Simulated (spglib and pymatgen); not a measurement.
Simulated powder pattern, Cu Kα, λ = 1.54184 Å (kinematic, ideal powder, no thermal factors, no anomalous dispersion; the 14 strongest lines at most, above 1 %, up to 2θ = 90°):

```json
[
 {"2θ (°)": "29.22", "I/Imax (%)": "100"},
 {"2θ (°)": "29.57", "I/Imax (%)": "100"},
 {"2θ (°)": "34.01", "I/Imax (%)": "49"},
 {"2θ (°)": "34.21", "I/Imax (%)": "23"},
 {"2θ (°)": "48.41", "I/Imax (%)": "12"},
 {"2θ (°)": "49.01", "I/Imax (%)": "56"},
 {"2θ (°)": "49.32", "I/Imax (%)": "16"},
 {"2θ (°)": "57.76", "I/Imax (%)": "24"},
 {"2θ (°)": "58.21", "I/Imax (%)": "12"},
 {"2θ (°)": "58.36", "I/Imax (%)": "29"},
 {"2θ (°)": "58.41", "I/Imax (%)": "13"},
 {"2θ (°)": "60.60", "I/Imax (%)": "8.5"},
 {"2θ (°)": "61.39", "I/Imax (%)": "9.9"},
 {"2θ (°)": "79.71", "I/Imax (%)": "10"}
]
```

Which structure gives this pattern?
(A) Ho6WO12, R-3, hexagonal axes (No. 148), a = b = 10.0999 Å, c = 9.6220 Å, α = β = 90.00°, γ = 120.00°
(B) Ho3ReO7, C222₁ (No. 20), a = 7.5214 Å, b = 10.4855 Å, c = 7.3910 Å, α = β = γ = 90.00°
(C) Re2BiO6, C2/c (No. 15), a = 16.1074 Å, b = 4.9519 Å, c = 5.5516 Å, α = γ = 90.00°, β = 92.31°
(D) Sc6ReO12, R-3, hexagonal axes (No. 148), a = b = 9.3429 Å, c = 8.7782 Å, α = β = 90.00°, γ = 120.00°

B, Ho3ReO7, C222₁ (No. 20), a = 7.5214 Å, b = 10.4855 Å, c = 7.3910 Å, α = β = γ = 90.00°

Other candidates: Ho6WO12, DFT-relaxed, Materials Project mp-19065; Sc6ReO12, DFT-relaxed, Materials Project mp-13191; Re2BiO6, DFT-relaxed, Materials Project mp-1188946.

Coordinates from mp-558969 of the Materials Project (computed, not measured). Worked out with spglib and pymatgen to 0.01 Å.
